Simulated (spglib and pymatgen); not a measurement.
## AlTlF4: a form to analyse

```cif
data_Al4F16Tl4
_chemical_formula_sum 'Al4 Tl4 F16'
_space_group_name_H-M_alt 'C2/c'
_space_group_IT_number 15
_space_group_name_Hall '-C 2yc'
_cell_length_a 13.55862
_cell_length_b 5.05795
_cell_length_c 5.08707
_cell_angle_alpha 90.000
_cell_angle_beta 111.491
_cell_angle_gamma 90.000
loop_
_atom_site_label
_atom_site_type_symbol
_atom_site_symmetry_multiplicity
_atom_site_Wyckoff_symbol
_atom_site_fract_x
_atom_site_fract_y
_atom_site_fract_z
_atom_site_occupancy
Al1 Al 4 d 0.25000 0.25000 0.50000 1
Tl1 Tl 4 e 0.00000 0.73603 0.25000 1
F1 F 8 f 0.11237 0.18376 0.35611 1
F2 F 8 f 0.27162 0.03702 0.23504 1
```

Q: Compute the powder pattern for Ag Kα radiation (λ = 0.560885 Å).

A: Simulated powder pattern, Ag Kα, λ = 0.560885 Å (kinematic, ideal powder, no thermal factors, no anomalous dispersion; the 30 strongest lines at most, above 1 %, up to 2θ = 30°):

```
2θ (°)  d (Å)  I/Imax (%)                hkl
------  -----  ----------  -----------------
5.10    6.308          91              (200)
8.97    3.587          52           (-1 1 1)
10.20   3.154          53              (400)
10.29   3.127         100              (111)
10.35   3.109          97           (-3 1 1)
12.66   2.543          33           (-2 0 2)
12.73   2.529          29              (020)
13.55   2.376          43              (311)
13.61   2.367          25              (002)
13.65   2.361          47           (-5 1 1)
13.70   2.351          22           (-4 0 2)
13.72   2.347          44              (220)
16.34   1.973          19              (420)
17.74   1.819          31              (511)
17.84   1.809          28           (-7 1 1)
17.99   1.793          38           (-2 2 2)
18.68   1.728         9.8              (022)
18.75   1.722          10           (-4 2 2)
19.98   1.617          12              (620)
20.49   1.577          12              (800)
20.67   1.563          18              (222)
20.70   1.561          16           (-1 1 3)
20.79   1.555          34  (-5 1 3)+(-6 2 2)
20.82   1.552          16              (131)
20.85   1.550          17           (-3 3 1)
22.50   1.438          10              (113)
22.67   1.427         9.9           (-7 1 3)
24.19   1.338          11              (820)
25.26   1.283          11              (313)
25.48   1.272          28  (-9 1 3)+(-7 3 1)
```

Coordinates from mp-3751 of the Materials Project (computed, not measured). Analysis: spglib and pymatgen, 0.01 Å.
